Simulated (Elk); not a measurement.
A self-consistent single point of SnO (P4/nmm, 4 atoms in the cell) with Elk.

Method: Elk with PBE, all-electron FP-LAPW, Elk's shipped species files, default APW+lo basis.

The change in words: lattice scaled by 0.98. Reference geometry:
```
SnO
1.0
    3.79126     0.00000     0.00000
    0.00000     3.79126     0.00000
    0.00000     0.00000     4.82887
Sn O
2 2
Direct
  0.50000   0.00000   0.76200
  0.00000   0.50000   0.23800
  0.50000   0.50000   0.00000
  0.00000   0.00000   0.00000
```

Reference input (self-consistent single point, DFT, PBE, all-electron FP-LAPW, Elk's shipped species files, default APW+lo basis): xctype = 20; swidth = 0.000734986 Ha; ngridk = 7 7 6; rmtscf = 0.89; maxscl = 100. This run's input differs from it in these lines:

```diff
@@ -16,5 +16,5 @@
 avec
-    7.1644430672    0.0000000000    0.0000000000
-    0.0000000000    7.1644430672    0.0000000000
-    0.0000000000    0.0000000000    9.1252380120
+    7.0211545838    0.0000000000    0.0000000000
+    0.0000000000    7.0211545838    0.0000000000
+    0.0000000000    0.0000000000    8.9427339320
```

Output (repeated stretches shortened):

```
│ Self-consistent loop started │
│ Loop number : 1 │
 total energy                :     -12518.1450994
│ Loop number : 2 │
 total energy                :     -12518.0927452
RMS change in Kohn-Sham potential (target) :    1.275193568     (  0.1000000000E-05)
Absolute change in total energy (target)   :   0.5235423403E-01 (  0.1000000000E-03)
│ Loop number : 3 │
 total energy                :     -12517.9149522
RMS change in Kohn-Sham potential (target) :    1.248381976     (  0.1000000000E-05)
Absolute change in total energy (target)   :   0.1908815958     (  0.1000000000E-03)
│ Loop number : 4 │
   [... lines left out ...]
Absolute change in total energy (target)   :   0.6560965794E-03 (  0.1000000000E-03)
│ Loop number : 15 │
 total energy                :     -12508.9287010
RMS change in Kohn-Sham potential (target) :   0.2745379396E-06 (  0.1000000000E-05)
Absolute change in total energy (target)   :   0.1656809582E-03 (  0.1000000000E-03)
│ Loop number : 16 │
 total energy                :     -12508.9286949
RMS change in Kohn-Sham potential (target) :   0.5504981349E-07 (  0.1000000000E-05)
Absolute change in total energy (target)   :   0.4749463369E-04 (  0.1000000000E-03)
Convergence targets achieved

│ Loop number : 17 │

Energies :
 Fermi                       :     0.282566822526
 total energy                :     -12508.9286940

Density of states at Fermi energy :    11.75580716
 (states/Hartree/unit cell)

Estimated indirect band gap :   0.1217439655E-02
 from k-point      1 to k-point     10
Estimated direct band gap   :   0.7292968997E-01
 at k-point     10

Charges :
 core                        :    64.00000000
 valence                     :    52.00000000
 interstitial                :    6.761374464
 muffin-tins (core leakage)
  species :    1 (Sn)
   atom    1                 :    47.41557560     (  0.3716122609E-03)
   atom    2                 :    47.41557560     (  0.3716122609E-03)
  species :    2 (O)
   atom    1                 :    7.203737168     (  0.1023245786E-06)
   atom    2                 :    7.203737168     (  0.1023245786E-06)
 total in muffin-tins        :    109.2386255
 total calculated charge     :    116.0073028
 total charge                :    116.0000000
 error                       :   0.7302811837E-02

│ Self-consistent loop stopped │
```

The run converged in 17 iterations. The count includes the last loop, which Elk runs after its targets are met. Against the reference run the free energy goes up by 56.8 meV/atom.

The starting cell has typed, rounded lattice constants, without a prior relaxation at this level. Its lattice was rescaled by a random factor within 2.5 % of one. For this run, on top of that: lattice scaled by 0.98. Values depend on the basis (sphere radii, cutoffs, local orbitals), which need not be converged. The run gives no clean gap (levels at the Fermi energy touch, overlap or are partly filled at this smearing), which alone does not show that the compound is a metal. The log's line on a gap gives a spacing of levels on this mesh, which the program prints for metals too.
